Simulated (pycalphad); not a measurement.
Source of the numbers: pycalphad with the COST 507 light-alloy database (1999); pressure 1 atm. The database dates from 1999; later assessments differ in places, in temperatures and in the compounds included. Amounts are mole fractions of atoms.

Q: Give the equilibrium state of Sn-42.9Al-12.16Zn (wt.%) at 500 K.

A: 
```
T = 500.00 K, P = 101325 Pa, N = 1 mol of atoms
G = -18510 J/mol, H = 7902 J/mol, S = 52.82 J/(mol K)  (SER reference)
chemical potentials (J/mol): Sn -27809, Al -15801, Zn -22749
phase             fraction      x(Sn)      x(Al)      x(Zn)
FCC_A1              0.7852   3.89e-05     0.9349     0.0651
LIQUID              0.2148     0.8180     0.0181     0.1639
```

Q: Give the equilibrium state of Sn-42.9Al-12.16Zn (wt.%) at 450 K.

A: 
```
T = 450.00 K, P = 101325 Pa, N = 1 mol of atoms
G = -16033 J/mol, H = 4452 J/mol, S = 45.52 J/(mol K)  (SER reference)
chemical potentials (J/mol): Sn -23997, Al -13718, Zn -19613
phase             fraction      x(Sn)      x(Al)      x(Zn)
FCC_A1              0.7723   1.17e-05     0.9542     0.0458
BCT_A5              0.1775     0.9895     0.0050     0.0054
HCP_ZN              0.0502   0.000316     0.0046     0.9951
```

FCC_A1 is fcc; HCP_ZN is hcp (Zn); BCT_A5 is bct (Sn).
